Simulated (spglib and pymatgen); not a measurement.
Simulated powder pattern, Cu Kα, λ = 1.54184 Å (kinematic, ideal powder, no thermal factors, no anomalous dispersion; the 14 strongest lines at most, above 1 %, up to 2θ = 90°):

| 2θ (°) | I/Imax (%) |
|---|---|
| 19.23 | 31 |
| 24.73 | 22 |
| 24.74 | 44 |
| 26.84 | 23 |
| 28.19 | 93 |
| 28.22 | 47 |
| 29.72 | 51 |
| 29.74 | 100 |
| 35.66 | 28 |
| 39.04 | 36 |
| 39.08 | 17 |
| 41.44 | 18 |
| 52.75 | 18 |
| 61.76 | 17 |

Task: Pick the candidate that matches the pattern.
A) CsPH2O4, P2₁/m (No. 11), a = 4.9490 Å, b = 6.5894 Å, c = 8.0390 Å, α = γ = 90.00°, β = 107.82°
B) CsNb(PO4)2, C2/m (No. 12), a = 8.7413 Å, b = 5.2614 Å, c = 8.7736 Å, α = γ = 90.00°, β = 93.41°
C) Cs2CaP2O7, Cm (No. 8), a = 10.4044 Å, b = 6.0125 Å, c = 7.4963 Å, α = γ = 90.00°, β = 117.61°
D) K3Ca(PO4)2, C2/m (No. 12), a = 10.1070 Å, b = 5.7646 Å, c = 7.5395 Å, α = γ = 90.00°, β = 93.75°

Result: C, Cs2CaP2O7, Cm (No. 8), a = 10.4044 Å, b = 6.0125 Å, c = 7.4963 Å, α = γ = 90.00°, β = 117.61°

Other candidates: CsPH2O4, DFT-relaxed, Materials Project mp-1188838; K3Ca(PO4)2, DFT-relaxed, Materials Project mp-1104232; CsNb(PO4)2, DFT-relaxed, Materials Project mp-555286.

Structure: Materials Project mp-1226202, relaxed with DFT. (spglib and pymatgen; tolerance 0.01 Å.)
